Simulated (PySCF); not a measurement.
Gas-phase reaction: 3 AlF₃ + 3 NH₂ + NH₂OH = 3 AlF₃.NH₃ + NO

Energies from PySCF, thermal terms from the rigid-rotor harmonic-oscillator model, ideal gas at 1 bar. † marks an energy on the PBE0/def2-TZVP geometry and frequencies; other levels use their own. CCSD(T) freezes the core. 6-31G* has spherical d functions here. Open shells (unrestricted): NH₂ (multiplicity 2), NO (multiplicity 2, electronic degeneracy 4); the rest are closed-shell singlets. Spin-orbit splitting is ignored; it lowers the true energy and changes the entropy of NO. B3LYP is the form with VWN-RPA correlation. Adducts (AlF₃.NH₃) have no counterpoise correction, and HF, PBE, BLYP, B3LYP and PBE0 lack dispersion. AlF₃.NH₃: computed as isolated molecules; such fragments, hydroxides, amides, oligomers or adducts are transient or little studied in the gas. CCSD(T) isn't extrapolated to the basis-set limit; its ΔH°(298 K) is -1107.3 kJ in def2-SVP and -1037.2 kJ in def2-TZVPP. The harmonic model lacks anharmonicity and excited electronic states, which grow with temperature; levels with a mode under 35 cm⁻¹ are left out. Internal rotation in NH₂OH is treated as a harmonic vibration of one conformer, which makes the entropy rough. Soft modes under 120 cm⁻¹ make the harmonic entropy rough for AlF₃.NH₃.

ΔH° and ΔS° at 298 K: B3LYP/6-31G* -1045 kJ, -400 J/K; B3LYP/def2-TZVP† -1000 kJ, -387 J/K; CCSD(T)/def2-SVP† -1107 kJ, -387 J/K.

Task: With the heat capacities included, give log10 K (1 bar) at 600, 1000, 1400, 1800, 2500 K from B3LYP/6-31G*, B3LYP/def2-TZVP†, CCSD(T)/def2-SVP†.

Result: 
```csv
T (K),B3LYP/6-31G*,B3LYP/def2-TZVP†,CCSD(T)/def2-SVP†
600,70.2,67.0,76.3
1000,34.2,32.5,38.1
1400,19.0,18.0,22.0
1800,10.7,10.1,13.2
2500,2.8,2.6,4.8
```
